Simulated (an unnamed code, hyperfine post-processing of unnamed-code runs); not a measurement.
# A contact shift by hand: 7Li in Li4Co3TeO8

A spin-polarised calculation (DFT, PBEsol+U, plane-wave PAW, default files (PAW set soft_2), collinear spin, scalar-relativistic; the unnamed code) with all Co moments parallel (S = 1.5 each) puts a spin density ρ↑ − ρ↓ of 0.03245 e/Å³, counted along the moments, at one Li nucleus (10 Co through links of 89° (8) and 170 to 173° (6)). Take g = 2, spin-only moments and Θ = 0 K (a pure Curie law); γ/2π of 7Li is 16.5483 MHz/T.

**Task.** Find the contact field, the hyperfine constant and the contact shift at 320 K and 360 K, supposing that the crystal is a paramagnet with these local moments at both.

1. A spin density ρ_s carries a moment density μB ρ_s, and the contact field is B_c = (2μ₀/3) μB ρ_s. For 1 e/Å³ that is 7.769 T, so B_c = 0.2521 T.

2. With H = A S·I summed over the ions, A = γB_c/(2πS) = 16.5483 × 0.2521 / 1.5 = 2.78 MHz.

3. In a field B0 the paramagnet reaches only a fraction of saturation, M/M_sat = g μB (S + 1) B0 / [3 k_B (T − Θ)]. At 320 K this is 3.4985e-03 per tesla, or 2.47 % at 7.05 T.

4. The shift is that fraction of B_c over B0, so B0 drops out: δ = 0.2521 × 3.4985e-03 × 10⁶ = 882 ppm at 320 K.

5. At 360 K it scales by (320 − Θ)/(360 − Θ) = 0.889, to 784 ppm.

6. The sign says that the spin at the nucleus is parallel to the Co moments, as where half-filled orbitals delocalise onto the site. Over this level and the 2 others of the session's ladder with the same moment and an open gap (any hybrids aside), the field runs from 0.206 to 0.252 T. Spin flips in this cell gave a rough Θ of 47 K, not relied on, which would scale the first shift by 1.17. Orbital and pseudocontact parts are not included.

Wall times in the study that this comes from, which may hold more runs than are used here (unnamed code, Li4Co3TeO8, 16 atoms), all on 4 threads of Arm Neoverse V2, shared host:

| run | level | k-mesh | cutoff | runs | wall time |
| --- | --- | --- | --- | --- | --- |
| relaxation of atoms and fields at the nuclei | PBEsol+U, spin-polarised | 4×4×4 | 420 eV | 1 | 19 s |
| SCF and fields at the nuclei | PBEsol+U, spin-polarised | 5×5×5 | 420 eV | 2 | 16 to 39 s each |
| SCF and fields at the nuclei | r2SCAN+U, spin-polarised | 5×5×5 | 500 eV | 1 | 33 s |
| SCF and fields at the nuclei | LDA+U, spin-polarised | 5×5×5 | 420 eV | 1 | 13 s |
| SCF and fields at the nuclei (altered settings) | PBEsol+U, spin-polarised | 5×5×5 | 420 eV | 1 | 15 s |
| SCF and fields at the nuclei (altered settings) | PBE+U, spin-polarised | 5×5×5 | 420 eV | 1 | 15 s |

[Hosts, paths, dates, database ids (printed as entryN), source tags and the programs' standing remarks are cut or masked in the printed files.]
